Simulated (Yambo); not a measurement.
Yambo run on a free-standing Lu$_{2}$CCl$_{2}$ monolayer (symmetry P-3m1, slab cell 21.0 Å high). The wavefunctions come from this Quantum ESPRESSO step (PBEsol, PseudoDojo standard norm-conserving files, scalar-relativistic):

```
&CONTROL
  calculation = 'nscf'
  pseudo_dir = './pseudo'
  outdir = './out'
/
&SYSTEM
  ibrav = 0
  nat = 5
  ntyp = 3
  ecutwfc = 100.0
  ecutrho = 400.0
  occupations = 'fixed'
  force_symmorphic = .true.
  nbnd = 133
  assume_isolated = '2D'
/
&ELECTRONS
  conv_thr = 5e-09
  diago_full_acc = .true.
  diago_thr_init = 1e-08
/
ATOMIC_SPECIES
C 12.0110 C.upf
Cl 35.4500 Cl.upf
Lu 174.9668 Lu.upf
CELL_PARAMETERS angstrom
  3.557696870767   0.000000000000   0.000000000000
 -1.778848435383   3.081055869048   0.000000000000
  0.000000000000   0.000000000000  21.000000000000
ATOMIC_POSITIONS crystal
C   0.000000000000   0.000000000000   0.000000000000
Cl   0.333333333333   0.666666666667  -0.142546778100
Cl   0.666666666667   0.333333333333   0.142546778100
Lu   0.333333333333   0.666666666667   0.061074037700
Lu   0.666666666667   0.333333333333  -0.061074037700
K_POINTS automatic
6 6 1 0 0 0
```

Yambo input:

```
rim_cut
gw0
dyson
el_el_corr
HF_and_locXC
ppa
em1d
rim_w
RandQpts= 1000000
RandGvec= 2 Ry
CUTGeo= "slab z"
EXXRLvcs= 100 Ry
VXCRLvcs= 400 Ry
Chimod= "HARTREE"
% BndsRnXp
 3 | 132 |
%
NGsBlkXp= 6 Ry
% LongDrXp
 1.0 | 1.0 | 0.0 |
%
RandGvecW= 1000 mRy
PPAPntXp= 27.2114 eV
% GbndRnge
 1 | 132 |
%
GTermKind= "BG"
DysSolver= "n"
ExtendOut
% QPkrange
 1 | 1 | 34 | 35 |
 4 | 4 | 34 | 35 |
 7 | 7 | 34 | 35 |
%
```

k points by index: 1 = Γ, 4 = M, 7 = K.

The o-*.qp file then holds:

```
#    K-point    Band    Eo [eV]    E [eV]    E-Eo [eV]    Vxc [eV]    Vnlxc [eV]    Sc|Eo [eV]    Sc|E [eV]    dSc/dw|Eo [eV]    Re(Z)    Im(Z)
#
    1    34    0.000000    -0.097963    -0.097963    -15.59343    -17.76497    2.039995    2.073574    -9.303286    0.745205    -0.003104
    1    35    3.208681    3.719668    0.510987    -13.69274    -9.469449    -3.552654    -3.712301    -8.495554    0.762061    -0.003346
    4    34    -0.134286    -0.274152    -0.139866    -15.37825    -17.69368    2.127033    2.175571    -9.425741    0.742714    -0.003092
    4    35    0.807344    1.252206    0.444862    -12.28067    -8.952006    -2.746652    -2.883799    -8.383254    0.764465    -0.003340
    7    34    -0.469184    -0.760909    -0.291725    -14.43511    -17.08730    2.260638    2.360464    -9.303248    0.745207    -0.002897
    7    35    3.597868    4.171573    0.573705    -13.34593    -8.975069    -3.611067    -3.797160    -8.828042    0.755041    0.001598
```
(The two width columns are left out.) Convergence of these settings isn't established.

Geometry relaxed with PBEsol.

This is a model layer cut from the bulk structure; whether it is stable on its own was not checked.
